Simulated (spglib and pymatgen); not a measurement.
Space group P4/mmm (No. 123); a = b = 3.528 Å, c = 7.058 Å, α = β = γ = 90.00°

```tsv
atom	site	symmetry	x	y	z
Al	1a	4/mmm	0.0000	0.0000	0.0000
Ni	1c	4/mmm	0.5000	0.5000	0.0000
Ni	1d	4/mmm	0.5000	0.5000	0.5000
Ni	4i	2mm.	0.0000	0.5000	0.2501
Ge	1b	4/mmm	0.0000	0.0000	0.5000
```

In a 2×2×2 supercell of the conventional cell, repeated periodically, the Ni atom at (0.5000, 0.5000, 0.0000) of the first cell is removed; no atom relaxes.

Q: Which space group has the crystal after this change?

A: Tetragonal, point group 4/mmm (order 16, from 16), Pearson symbol tP63. Sites in one of the equivalent settings:

Space group P4/mmm (No. 123); a = 7.0554 Å, b = 7.0554 Å, c = 14.1151 Å, α = 90.00°, β = 90.00°, γ = 90.00°

```csv
atom,site,symmetry,x,y,z
Al,4j,m.2m,0.2500,0.2500,0.0000
Al,4k,m.2m,0.2500,0.2500,0.5000
Ni,1b,4/mmm,0.0000,0.0000,0.5000
Ni,2f,mmm.,0.0000,0.5000,0.0000
Ni,2e,mmm.,0.0000,0.5000,0.5000
Ni,1c,4/mmm,0.5000,0.5000,0.0000
Ni,1d,4/mmm,0.5000,0.5000,0.5000
Ni,2g,4mm,0.0000,0.0000,0.2500
Ni,4i,2mm.,0.0000,0.5000,0.2500
Ni,2h,4mm,0.5000,0.5000,0.2500
Ni,8s,.m.,0.0000,0.2500,0.1250
Ni,8s,.m.,0.0000,0.2500,0.3750
Ni,8t,.m.,0.2500,0.5000,0.1250
Ni,8t,.m.,0.2500,0.5000,0.3750
Ge,8r,..m,0.2500,0.2500,0.2500
```

The structure is the DFT-relaxed one (GGA, GGA+U or r2SCAN) of Materials Project entry mp-1228832. By spglib and pymatgen, symprec 0.01 Å.
